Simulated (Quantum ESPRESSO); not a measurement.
Short convergence ladders for Cd (P-3m1, 2 atoms in the cell)

```
Cd
1.0
    1.48553    -2.57301     0.00000
    1.48553     2.57301     0.00000
    0.00000     0.00000     5.60314
Cd
2
Direct
  0.33333   0.66667   0.25892
  0.66667   0.33333   0.75000
```

Base method: PBE, SSSP 1.1.2 efficiency (PBE) pseudopotentials (plane waves; Quantum ESPRESSO 7.5).

Base settings: ecutwfc = 45 Ry; ecutrho = 360 Ry; occupations = smearing; smearing = gaussian; degauss = 0.0073499 Ry; potentials = {Cd: Cd.pbe-dn-rrkjus_psl.0.3.1.UPF}; K_POINTS = automatic 5 5 2 0 0 0; conv_thr = 1e-09 Ry; mixing_beta = 0.7.

The count of work is k-points × plane waves × bands × iterations; it is no time. Core times come from one kind of shared machine, to one figure; runs under 30 s give none.

**The cutoff for other potential files**

Level: DFT, PBE, plane waves, PSlibrary PAW (PBE, semicore) pseudopotentials.

In this ladder: pseudopotentials = {Cd: Cd.pbe-spn-kjpaw_psl.1.0.0.UPF}. Moved along: ecutrho.

The second cell is the first with its lattice scaled by 0.98.

The mesh stays at the base's, so the ladder's end is converged at best in this setting alone.

```tsv
ecutwfc	free energy less the last step's (meV/atom)	energy of the compressed cell less the first (meV/atom)	pressure (GPa)	largest difference of a force vector from the last step's (eV/Å)	count of work / last	core time / last (rough)
34 Ry	7447.48	74.57	-213.76	0.056	0.11	–
41 Ry	2222.15	67.71	-74.64	0.020	0.13	–
52 Ry	300.62	49.92	-10.45	0.002	0.21	0.2
64 Ry	67.46	49.00	3.10	0.006	0.28	0.3
75 Ry	59.27	48.80	3.44	0.002	0.36	0.3
90 Ry	27.29	48.69	2.87	0.002	0.47	0.3
112 Ry	4.68	48.59	3.72	0.000	0.65	0.4
150 Ry	0.00	48.64	3.74	0.000	1.0	1
```

Coarsest ecutwfc that holds the energy of the compressed cell less the first within 0.5 meV/atom of the last step, with all finer ones: 64 Ry, at 0.28 of the last step's count of work and about 0.3 of the last step's time; the step before is off by 1.3 meV/atom.

Coarsest ecutwfc that holds the forces within 0.01 eV/Å of the last step, with all finer ones: 52 Ry, at 0.21 of the last step's count of work and about 0.2 of the last step's time; the step before is off by 0.020 eV/Å.

Coarsest ecutwfc that holds the pressure within 0.05 GPa of the last step, with all finer ones: 112 Ry, at about 0.4 of the last step's time; the step before is off by 0.87 GPa.

At the lowest cutoff the pressure lies 218 GPa under the last step's, the usual sign of Pulay stress in an incomplete plane-wave basis.

**The relaxed cell against the cutoff**

On Cd (P6_3/mmc, 2 atoms in the cell): atoms on their sites.

In this ladder: calculation = vc-relax; tprnfor = default; tstress = default. Moved along: ecutrho.

The mesh stays at the base's, so the ladder's end is converged at best in this setting alone.

```tsv
ecutwfc	relaxed volume (Å³/atom)	relaxation steps	core time / last (rough)
22 Ry	14.425	4	–
27 Ry	17.502	3	0.2
31 Ry	19.769	7	0.2
38 Ry	22.659	6	0.3
45 Ry	22.148	4	0.3
54 Ry	22.319	4	0.4
68 Ry	22.805	6	0.7
90 Ry	22.774	6	1
```

Coarsest ecutwfc that holds the relaxed volume within 0.046 Å³/atom: not settled: the last two steps still differ by 0.032 Å³/atom, over half the tolerance, so the ladder does not show it.

At the lowest cutoff the cell relaxes to a volume 37 % smaller than at the highest.

On the base run: the starting cell has typed, rounded lattice constants, without a prior relaxation at this level. Its lattice was rescaled by up to half a per cent. One atom was moved a little off its site on purpose. Without a gap this mesh is coarse (it stands for a supercell whose shortest vector is 11 Å).
